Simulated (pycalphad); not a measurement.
**Phase fractions of Zr-1.83Sn (at.%)**

Computed with pycalphad from the COST 507 light-alloy database (1999), at 1 atm. These are 1990s assessments: newer ones move some temperatures and phases. Amounts are mole fractions of atoms.

```csv
T (K),BCC_A2,HCP_A3,SNZR4
1200,1.000,-,-
1025,-,___,-
950,-,___,___
875,-,0.936,0.064
800,-,0.921,0.079
725,-,0.913,0.087
650,-,0.910,0.090
575,-,0.909,0.091
500,-,0.909,0.091
```

### Question
Complete the blanks.

### Answer

- 1025, HCP_A3: 1.000
- 950, HCP_A3: 0.965
- 950, SNZR4: 0.035

Database names, with the compositions (at.%) that they take in these runs: SNZR4: Zr 80 Sn 20. BCC_A2 is bcc; HCP_A3 is hcp.
